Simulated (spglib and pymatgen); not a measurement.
This cell was written in a non-standard basis with a shifted origin.

```
CELL_PARAMETERS angstrom
      0.00000    -6.21241     0.00000
     12.85543     0.00000     0.00000
      0.00000     6.21241    12.17023
ATOMIC_POSITIONS crystal
  Co 0.94769 0.67830 0.56907
  Co 0.37189 0.48390 0.06907
  Co 0.09989 0.67830 0.29707
  Co 0.59989 0.48390 0.29707
  Co 0.87189 0.67830 0.06907
  Co 0.44769 0.48390 0.56907
  Co 0.67569 0.48390 0.79707
  Co 0.17569 0.67830 0.79707
  Pr 0.52379 0.28180 0.93307
  Pr 0.52379 0.88040 0.43307
  Pr 0.29959 0.88390 0.68307
  Pr 0.02379 0.28180 0.43307
  Pr 0.74799 0.88390 0.18307
  Pr 0.24799 0.27830 0.18307
  Pr 0.02379 0.88040 0.93307
  Pr 0.79959 0.27830 0.68307
  Sb 0.02379 0.79840 0.43307
  Sb 0.52379 0.60870 0.43307
  Sb 0.02379 0.60870 0.93307
  Sb 0.63629 0.08360 0.30887
  Sb 0.66289 0.08360 0.80887
  Sb 0.79229 0.79290 0.68307
  Sb 0.88469 0.07860 0.05727
  Sb 0.91129 0.07860 0.55727
  Sb 0.38469 0.08360 0.05727
  Sb 0.75529 0.36930 0.18307
  Sb 0.16289 0.07860 0.80887
  Sb 0.41129 0.08360 0.55727
  Sb 0.29229 0.36930 0.68307
  Sb 0.52379 0.36380 0.43307
  Sb 0.40829 0.63610 0.68307
  Sb 0.52379 0.79840 0.93307
  Sb 0.63929 0.63610 0.18307
  Sb 0.02379 0.36380 0.93307
  Sb 0.13929 0.52610 0.18307
  Sb 0.52379 0.55350 0.93307
  Sb 0.25529 0.79290 0.18307
  Sb 0.02379 0.55350 0.43307
  Sb 0.13629 0.07860 0.30887
  Sb 0.90829 0.52610 0.68307
```

Q: Find the space group, the conventional cell and the occupied Wyckoff positions.

A: Orthorhombic, point group mmm, Pearson symbol oP40; the primitive cell holds 40 atoms. Sites, in one of the equivalent choices of origin:

Space group Pbcm (No. 57); a = 12.855 Å, b = 6.212 Å, c = 12.170 Å, α = β = γ = 90.00°

```json
[
 {"atom": "Pr", "site": "4d", "symmetry": "..m", "x": "0.3028", "y": "0.2242", "z": "0.2500"},
 {"atom": "Pr", "site": "4c", "symmetry": "2..", "x": "0.7007", "y": "0.2500", "z": "0.0000"},
 {"atom": "Co", "site": "8e", "symmetry": "1", "x": "0.0972", "y": "0.4621", "z": "0.1360"},
 {"atom": "Sb", "site": "4d", "symmetry": "..m", "x": "0.0550", "y": "0.1155", "z": "0.2500"},
 {"atom": "Sb", "site": "4c", "symmetry": "2..", "x": "0.2173", "y": "0.2500", "z": "0.0000"},
 {"atom": "Sb", "site": "4c", "symmetry": "2..", "x": "0.0276", "y": "0.7500", "z": "0.0000"},
 {"atom": "Sb", "site": "8e", "symmetry": "1", "x": "0.4975", "y": "0.4867", "z": "0.1242"},
 {"atom": "Sb", "site": "4d", "symmetry": "..m", "x": "0.2118", "y": "0.7315", "z": "0.2500"}
]
```

Coordinates from mp-569153 of the Materials Project (computed, not measured). (spglib and pymatgen; tolerance 0.01 Å.)
